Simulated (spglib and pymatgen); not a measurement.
Space group P-62m (No. 189); a = b = 6.9035 Å, c = 3.3586 Å, α = β = 90.00°, γ = 120.00°

```csv
atom,site,symmetry,x,y,z
Sc,3g,m2m,0.5988,0.5988,0.5000
Si,2c,-6..,0.3333,0.6667,0.0000
Si,1b,-62m,0.0000,0.0000,0.5000
Ru,3f,m2m,0.2516,0.2516,0.0000
```

All Ru atoms are moved by 0.15 Å along [100], the rest is kept.

### Question
Give the symmetry of the changed crystal and its independent sites.

### Answer
Orthorhombic, point group mm2 (order 4, from 12), Pearson symbol oS18. Sites in one of the equivalent settings:

Space group Amm2 (No. 38); a = 3.3586 Å, b = 11.9572 Å, c = 6.9035 Å, α = 90.00°, β = 90.00°, γ = 90.00°

```
atom  site  symmetry       x       y       z
----  ----  --------  ------  ------  ------
Sc      2b       mm2  0.5000  0.5000  0.9012
Sc      4e       m..  0.5000  0.2994  0.2994
Si      4d       m..  0.0000  0.3333  0.0000
Si      2b       mm2  0.5000  0.5000  0.5000
Ru      2a       mm2  0.0000  0.0000  0.7701
Ru      4d       m..  0.0000  0.1258  0.1475
```

Coordinates from mp-1080715 of the Materials Project (computed, not measured). Worked out with spglib and pymatgen to 0.01 Å.
